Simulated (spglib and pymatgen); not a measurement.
# Tl2TeCl6: one structure

Space group Fm-3m (No. 225); a = b = c = 10.133 Å, α = β = γ = 90.00°

```
atom  site  symmetry       x       y       z
----  ----  --------  ------  ------  ------
Tl      8c      -43m  0.2500  0.2500  0.2500
Te      4a      m-3m  0.0000  0.0000  0.0000
Cl     24e      4m.m  0.0000  0.0000  0.2509
```

Q: Which lines does a powder of this crystal give with neutron radiation (λ = 1.5401 Å)?

A: Simulated powder pattern, neutron, λ = 1.5401 Å (kinematic, ideal powder, no thermal factors, coherent scattering alone; the 30 strongest lines at most, above 1 %, up to 2θ = 90°):

```csv
2θ (°),I/Imax (%),hkl
15.13,2.4,(111)
17.48,2.5,(200)
29.20,2.4,(311)
30.52,100,(222)
35.39,78,(400)
38.69,1.6,(331)
39.73,2.1,(420)
46.51,1.2,(511)+(333)
50.92,82,(440)
53.43,1.4,(531)
54.25,1.5,(442)+(600)
60.54,91,(622)
63.54,39,(444)
65.73,1.0,(711)+(551)
71.42,1.8,(731)+(553)
74.88,23,(800)
77.60,1.5,(644)+(820)
82.98,61,(662)
85.64,81,(840)
87.63,1.2,(753)+(911)
88.29,1.3,(842)
```

The structure is the DFT-relaxed one (GGA, GGA+U or r2SCAN) of Materials Project entry mp-27833. Analysis: spglib and pymatgen, 0.01 Å.
